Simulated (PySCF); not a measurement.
One ligand Y is varied and pulled off as a radical: Ti(OCH3)3–Y. Isolated molecules, 0 K electronic values unless said otherwise. One relaxed conformer stands for each flexible species; it need not be the lowest. Multiplicities are imposed; where one is given, others were not computed. Strings in code marks are SMILES.

The charge on the central atom (meta-Löwdin) from two functionals at the same geometries (TPSS-D3(BJ)/def2-SVP), both in PySCF: PBE-D3(BJ)/def2-TZVP and B3LYP-D3(BJ)/def2-TZVP. B3LYP has the VWN-RPA correlation part, as in Gaussian. 

```tsv
species	PBE-D3(BJ)/def2-TZVP (e)
Y = Cl ([Ti(OCH3)3(Cl)])	1.21
Y = F ([Ti(OCH3)3(F)])	1.32
Y = SH ([Ti(OCH3)3(SH)])	1.17
```

**Question.** What does B3LYP-D3(BJ)/def2-TZVP give for each?

**Answer.** 
- Y = Cl ([Ti(OCH3)3(Cl)]): 1.35
- Y = F ([Ti(OCH3)3(F)]): 1.47
- Y = SH ([Ti(OCH3)3(SH)]): 1.31
Over these rows, drawn at random from the members with no instability flagged (it was tested for open shells, ions and some series alone), PBE minus B3LYP-D3(BJ): mean -0.14 e, from -0.15 e to -0.14 e.
